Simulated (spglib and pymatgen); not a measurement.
```cif
data_Bi2O8Pd4
_chemical_formula_sum 'Bi2 Pd4 O8'
_space_group_name_H-M_alt 'P 1'
_space_group_IT_number 1
_cell_length_a 5.70035
_cell_length_b 6.09247
_cell_length_c 6.41259
_cell_angle_alpha 114.531
_cell_angle_beta 95.890
_cell_angle_gamma 111.679
loop_
_space_group_symop_operation_xyz
  'x, y, z'
loop_
_atom_site_label
_atom_site_type_symbol
_atom_site_fract_x
_atom_site_fract_y
_atom_site_fract_z
_atom_site_occupancy
Bi1 Bi 0.86142 0.24159 0.64541 1
Bi2 Bi 0.13858 0.75841 0.35459 1
Pd1 Pd 0.00000 0.00000 0.00000 1
Pd2 Pd 0.50000 0.50000 0.00000 1
Pd3 Pd 0.50000 0.50000 0.50000 1
Pd4 Pd 0.50000 0.00000 0.00000 1
O1 O 0.64360 0.39542 0.22746 1
O2 O 0.35640 0.60458 0.77254 1
O3 O 0.83878 0.86081 0.64373 1
O4 O 0.16122 0.13919 0.35627 1
O5 O 0.51958 0.87052 0.24642 1
O6 O 0.48042 0.12948 0.75358 1
O7 O 0.87679 0.64605 0.98986 1
O8 O 0.12321 0.35395 0.01014 1
```

Question: What is the symmetry of this crystal? Give space group, standard cell and sites.

Answer: Triclinic, point group -1, Pearson symbol aP14; the primitive cell holds 14 atoms. Sites, in one of the equivalent choices of origin:

Space group P-1 (No. 2); a = 5.7004 Å, b = 6.0925 Å, c = 6.4126 Å, α = 114.53°, β = 95.89°, γ = 111.68°

```csv
atom,site,symmetry,x,y,z
Bi,2i,1,0.1386,0.7584,0.3546
Pd,1a,-1,0.0000,0.0000,0.0000
Pd,1e,-1,0.5000,0.5000,0.0000
Pd,1h,-1,0.5000,0.5000,0.5000
Pd,1d,-1,0.5000,0.0000,0.0000
O,2i,1,0.6436,0.3954,0.2275
O,2i,1,0.1612,0.1392,0.3563
O,2i,1,0.4804,0.1295,0.7536
O,2i,1,0.1232,0.3539,0.0101
```

Structure: Materials Project mp-1104660, relaxed with DFT. (spglib and pymatgen; tolerance 0.01 Å.)
